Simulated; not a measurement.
# By hand: formation energy of LaI2 (I4/mmm) from the elements

Consider the formation energy of LaI2 (I4/mmm) from the elements. Reaction: La (P6₃/mmc) + 2 I (Cmce) → LaI2 (I4/mmm). Negative: the products are lower in energy. The value is per atom of the solid.

LaI2 (I4/mmm), 3 atoms in the cell; metallic (partly filled levels) with PBE. Conventional cell: a = 3.900 Å, b = 3.900 Å, c = 13.755 Å, α = 90.00°, β = 90.00°, γ = 90.00°.

The program with PAW potentials; structures come from PBE+D3(BJ) relaxations, nuclei static, no net charge. The program runs with its default PAW set. Other levels take these structures. The lattices are those relaxed with PBE+D3(BJ), so at other levels the solids can be strained, which adds to the spread. The PAW files were made for PBE and serve at the other functionals too. Space groups of crystals are read within 0.01 Å. The runs are scalar-relativistic, without spin-orbit coupling.

Total energies of the cells in eV, at zero smearing width. They compare only within one column; the weights balance every element.

```
cell           atoms  weight     r2SCAN+D4        PBEsol
-------------  -----  ------  ------------  ------------
LaI2 (I4/mmm)      3      +4  -21325.97439  -21030.23748
La (P6₃/mmc)       4      −1  -25059.01167  -24645.10355
I (Cmce)           4      −2  -30112.52910  -29729.14341
```

r2SCAN+D4: 4 × (-21325.97439) − (-25059.01167) − 2 × (-30112.52910) = -19.828 eV; dividing by 12 atoms gives -1.65 eV/atom.

PBEsol: 4 × (-21030.23748) − (-24645.10355) − 2 × (-29729.14341) = -17.560 eV; dividing by 12 atoms gives -1.46 eV/atom.

What follows from the r2SCAN+D4 value: A formula unit of LaI2 has 3 atoms, so it forms with -1.6523 × 3 = -4.957 eV, or -478.3 kJ/mol at 96.485 kJ/mol per eV.
